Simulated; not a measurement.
An input for the program (ZnInGaO4 (R3m)):

```yaml
crystal:
  lattice:
    - [1.6803268679, 0.9701371695, 8.713405462]
    - [-1.6803268679, 0.9701371695, 8.713405462]
    - [0.0, -1.940274339, 8.713405462]
  atoms:
    - { symbol: Zn, position: [0.218382, 0.218382, 0.218382] }
    - { symbol: In, position: [0.002768, 0.002768, 0.002768] }
    - { symbol: Ga, position: [0.787034, 0.787034, 0.787034] }
    - { symbol: O, position: [0.295143, 0.295143, 0.295143] }
    - { symbol: O, position: [0.711358, 0.711358, 0.711358] }
    - { symbol: O, position: [0.121717, 0.121717, 0.121717] }
    - { symbol: O, position: [0.863599, 0.863599, 0.863599] }
kpoints:
  mp_grid: { grid: [4, 4, 4] }
hamiltonian:
  xc: pbe
  pseudopotentials: { kind: paw, paw: { folder: soft_1 } }
scf:
  occupations: { method: fixed }
gw:
  n_empty_bands: 58
  ecut_chi: 110
  qp_bands: [v1, c1]
  qp_kpoints: []
  bse:
    transition_bands: [v3, c2]
    qp_source: scissors
    spin: singlet
    broadening: 0.1
    e_max: 5
    de: 0.05
    n_excitons: 8
    scissors: 1.447
```

```sh
dft run input.yaml --threads 2 --pin off --max-ram 92160MiB --backend cuda --events-out ev --progress --plain --runs-dir out --devices 1 --max-vram 13GiB
```

**Question.** Estimate wall time and host memory on 1 × NVIDIA H100 80GB HBM3 (shared by 6 runs) with 2 threads of AMD EPYC 7R13 (Zen 3), shared host.

It took 21 s; on shared hardware allow 10 s to 41 s. Peak host memory was 1.3 GiB. The sizes that set the cost: 1667 plane waves a state, 13 irreducible k points, 89 bands summed, 219 plane waves in the screening, 390 rows in the electron-hole matrix and 12 SCF cycles.

The matrix is small, so building the kernel's matrix elements and any screening outweighs its diagonalisation.

[Paths, hosts, dates, memory and timing lines, banners, echoed tables and standing remarks are left out of the program output.]

[Logs are printed without paths, hosts, clocks, repeated set-up lines and the standing remarks that a program may print on its own settings, such as how far it seeks lower states.]

[Runs of the session that timed out or met a known fault of the program may be left out.]

[Cells called generated may have been cut or substituted from an entry of the Crystallography Open Database or the Materials Project.]

[Hosts, paths, dates, database ids (printed as entryN), source tags and the programs' standing remarks are cut or masked in the printed files.]
